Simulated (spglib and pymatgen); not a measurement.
Total pair distribution g(r) of the ideal crystal, all pairs weighted alike, broadened by a Gaussian of σ = 0.08 Å:

(r (Å), g(r)): (1.6, 0.00); (1.7, 0.03); (1.8, 0.47); (1.9, 1.77); (2.0, 2.09); (2.1, 1.05); (2.2, 1.15); (2.3, 1.26); (2.4, 0.81); (2.5, 0.70); (2.6, 1.00); (2.7, 1.78); (2.8, 1.96); (2.9, 1.49); (3.0, 1.14); (3.1, 1.02); (3.2, 0.64); (3.3, 0.43); (3.4, 0.51); (3.5, 0.69); (3.6, 0.64); (3.7, 1.15); (3.8, 1.54); (3.9, 1.08); (4.0, 0.93); (4.1, 0.88); (4.2, 0.69); (4.3, 0.61); (4.4, 0.80); (4.5, 1.36); (4.6, 1.50); (4.7, 1.40); (4.8, 1.14); (4.9, 0.94); (5.0, 0.78); (5.1, 0.62); (5.2, 0.80); (5.3, 1.25); (5.4, 1.43); (5.5, 1.20); (5.6, 1.09); (5.7, 0.95); (5.8, 0.90); (5.9, 0.73); (6.0, 0.89)

Q: Pick the candidate that matches the pair distribution.
(A) Er5(MoO6)2, C2/m (No. 12), a = 12.2691 Å, b = 5.9541 Å, c = 7.2936 Å, α = γ = 90.00°, β = 107.36°
(B) ErNiO3, P2₁/c (No. 14), a = 5.1814 Å, b = 5.5590 Å, c = 9.0516 Å, α = γ = 90.00°, β = 124.87°
(C) Na4(NiO2)5, P-1 (No. 2), a = 5.1060 Å, b = 6.2386 Å, c = 6.8242 Å, α = 109.79°, β = 96.37°, γ = 106.11°

A: B, ErNiO3, P2₁/c (No. 14), a = 5.1814 Å, b = 5.5590 Å, c = 9.0516 Å, α = γ = 90.00°, β = 124.87°

Other candidates: Na4(NiO2)5, DFT-relaxed, Materials Project mp-753301; Er5(MoO6)2, DFT-relaxed, Materials Project mp-1105166.

Structure: Materials Project mp-1189736, relaxed with DFT. Analysis: spglib and pymatgen, 0.01 Å.
